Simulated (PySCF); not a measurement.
Gas-phase reaction: 3 CH3SiH2 + c-Si3H6 ⇌ 6 SiH3 + C3H3 (propargyl)

Computed with PySCF and rigid-rotor harmonic-oscillator thermochemistry at 1 bar. † marks an energy on the PBE0/def2-TZVP geometry and frequencies; other levels use their own. CCSD(T) freezes the core. 6-31G* has spherical d functions here. Open shells (unrestricted): CH3SiH2 (multiplicity 2), SiH3 (multiplicity 2), C3H3 (propargyl) (multiplicity 2); the rest are closed-shell singlets. B3LYP is the form with VWN-RPA correlation. CH3SiH2, c-Si3H6: computed as isolated molecules; such fragments, hydroxides, amides, oligomers or adducts are transient or little studied in the gas. CCSD(T) isn't extrapolated to the basis-set limit; its ΔH°(298 K) is 763.6 kJ in def2-SVP and 817.5 kJ in def2-TZVPP. The harmonic model lacks anharmonicity and excited electronic states, which grow with temperature; levels with a mode under 35 cm⁻¹ are left out. Internal rotation in CH3SiH2 is treated as a harmonic vibration of one conformer, which makes the entropy rough. Warning, large T1 diagnostic: C3H3 (propargyl) (CCSD(T)/def2-TZVPP†). Warning, spin contamination: C3H3 (propargyl) (CCSD(T)/def2-TZVPP†).

ΔH° and ΔS° at 298 K: B3LYP/6-31G* 777 kJ, 448 J/K; B3LYP/def2-TZVP† 757 kJ, 444 J/K; CCSD(T)/def2-TZVPP† 817 kJ, 444 J/K.

Task: With the heat capacities included, give log10 K (1 bar) at 500, 1400, 1800, 2000, 2500 K from B3LYP/6-31G*, B3LYP/def2-TZVP†, CCSD(T)/def2-TZVPP†.

Result: 
```tsv
T (K)	B3LYP/6-31G*	B3LYP/def2-TZVP†	CCSD(T)/def2-TZVPP†
500	-57.8	-55.8	-62.2
1400	-6.0	-5.5	-7.7
1800	0.2	0.5	-1.2
2000	2.4	2.6	1.0
2500	6.1	6.3	5.0
```
